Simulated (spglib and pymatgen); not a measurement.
# Rb2LiCeCl6 structure problem

Rb$_{2}$LiCeCl$_{6}$: cubic, a = 10.6763 Å, b = 10.6763 Å, c = 10.6763 Å, α = 90.00°, β = 90.00°, γ = 90.00°.

### Question
Give the spacings of the planes (0 3 -2) and (0 2 -1) and the angle between them.

### Answer
d(0 3 -2) = 2.961 Å, d(0 2 -1) = 4.775 Å, angle between normals 7.1°; both lie in the zone [100].

### Question
Give the spacings of the planes (2 0 -1) and (3 -1 -1) and the angle between them.

### Answer
d(2 0 -1) = 4.775 Å, d(3 -1 -1) = 3.219 Å, angle between normals 19.3°; both lie in the zone [-1 -1 -2].

### Question
Compute d for (113) and (023) and their interplanar angle.

### Answer
d(113) = 3.219 Å, d(023) = 2.961 Å, angle between normals 23.1°; both lie in the zone [-3 -3 2].

Structure: Materials Project mp-1110683, relaxed with DFT. By spglib and pymatgen, symprec 0.01 Å.
